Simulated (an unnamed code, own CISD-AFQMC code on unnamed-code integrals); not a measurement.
HOS, SMILES `[O+]S` (lower singlet) (charge 1, multiplicity 1). This singlet lies 1.22 eV below the relaxed triplet at the level composite: frozen-core CCSD(T) with HF/cc-pV5Z and the correlation energy extrapolated as X^-3 from cc-pVQZ and cc-pV5Z, plus phaseless AFQMC minus CCSD(T) in cc-pVTZ // B3LYP-D3(BJ)/def2-TZVP (unnamed code).

Cartesian coordinates (Å):
```xyz
3

O      1.1428    -0.2144     0.0000
S     -0.0569     0.5771     0.0000
H     -1.0859    -0.3627     0.0000
```
Charge +1, spin multiplicity 1.

Frozen-core correlation energies in cc-pVDZ at a geometry from B3LYP-D3(BJ)/def2-TZVP, on an HF energy of -472.54838 Ha (<S^2> = 0.00, restricted and unstable towards unrestricted orbitals). Wave-function levels are from the unnamed code, the walk from an own CISD-AFQMC code on the unnamed code integrals (time step 0.005/Ha, trial state from CCSD amplitudes, largest double 0.16).

```json
[
 {"level": "MP2", "correlation energy (mHa)": "-323.6"},
 {"level": "CCSD", "correlation energy (mHa)": "-338.6"},
 {"level": "CCSD(T)", "correlation energy (mHa)": "-351.2"},
 {"level": "CCSDTQ", "correlation energy (mHa)": "-353.3"}
]
```

Task: What correlation energy does phaseless AFQMC give, and where does it lie among these levels?

Result: -353.4 ± 0.4 mHa (one standard error). AFQMC minus each level: MP2 -29.8 mHa, CCSD -14.8 mHa, CCSD(T) -2.2 mHa, CCSDTQ -0.1 mHa.
